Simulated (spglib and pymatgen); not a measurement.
PbF2: a form to analyse

```cif
data_F8Pb4
_chemical_formula_sum 'Pb4 F8'
_space_group_name_H-M_alt 'Aea2'
_space_group_IT_number 41
_space_group_name_Hall 'A 2 -2ab'
_cell_length_a 6.02406
_cell_length_b 6.00410
_cell_length_c 6.02257
_cell_angle_alpha 90.000
_cell_angle_beta 90.000
_cell_angle_gamma 90.000
loop_
_atom_site_label
_atom_site_type_symbol
_atom_site_symmetry_multiplicity
_atom_site_Wyckoff_symbol
_atom_site_fract_x
_atom_site_fract_y
_atom_site_fract_z
_atom_site_occupancy
Pb1 Pb 4 a 0.00000 0.00000 0.47748 1
F1 F 8 b 0.23523 0.24253 0.21614 1
```

Compute the powder pattern for neutron radiation (λ = 1.5401 Å).

Simulated powder pattern, neutron, λ = 1.5401 Å (kinematic, ideal powder, no thermal factors, coherent scattering alone; the 30 strongest lines at most, above 1 %, up to 2θ = 90°):

```csv
2θ (°),d (Å),I/Imax (%),hkl
25.61,3.474,53,(111)
36.52,2.458,1.4,(211)
42.40,2.130,50,(202)
42.47,2.126,100,(022)+(220)
50.19,1.816,16,(311)
50.20,1.815,16,(113)
50.32,1.811,16,(131)
61.50,1.506,13,(400)
61.52,1.506,14,(004)
61.73,1.501,13,(040)
65.70,1.420,2.0,(411)
67.75,1.382,9.9,(313)
67.85,1.380,9.9,(331)
67.85,1.380,9.9,(133)
77.60,1.229,37,(422)
77.61,1.229,39,(224)
77.75,1.227,39,(242)
81.38,1.181,1.5,(413)
81.47,1.180,1.5,(431)
83.26,1.159,7.7,(511)
83.28,1.159,7.7,(115)
83.37,1.158,7.9,(333)
83.56,1.156,7.7,(151)
```

Coordinates from mp-685150 of the Materials Project (computed, not measured). Analysis: spglib and pymatgen, 0.01 Å.
